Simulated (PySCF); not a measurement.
Gas-phase reaction: CH3F + CH3Cl = CH2ClF + CH4

Computed with PySCF (xtb for GFN2) and rigid-rotor harmonic-oscillator thermochemistry at 1 bar. 'Table' is the NASA 1993 thermochemical table (part measured, part estimated). † marks an energy on the PBE0/def2-TZVP geometry and frequencies; other levels use their own. MP2 and CCSD(T) freeze the core. 6-31G* has spherical d functions here. All species are closed-shell singlets. B3LYP is the form with VWN-RPA correlation. MP2 isn't extrapolated to the basis-set limit. CCSD(T) isn't extrapolated to the basis-set limit. The table's entry may be an old estimate for CH3F, CH2ClF (not checked at source).

```tsv
level	ΔH°(298 K), kJ
table	-19.4
B3LYP/6-31G*	-23.0
B3LYP/def2-TZVP†	-21.6
CCSD(T)/def2-TZVPP†	?
GFN2-xTB	-2.0
M06-2X/def2-TZVP†	-20.6
MP2/def2-SVP†	?
MP2/def2-TZVPP†	-22.4
PBE/def2-SVP	-31.1
PBE/def2-TZVP†	-26.7
PBE0/def2-TZVP	?
ωB97M-V/def2-TZVP†	?
```

**Question.** Fill in the missing entries.

**Answer.** 
- CCSD(T)/def2-TZVPP†, ΔH°(298 K), kJ: -21.3
- MP2/def2-SVP†, ΔH°(298 K), kJ: -27.1
- PBE0/def2-TZVP, ΔH°(298 K), kJ: -23.3
- ωB97M-V/def2-TZVP†, ΔH°(298 K), kJ: -23.6
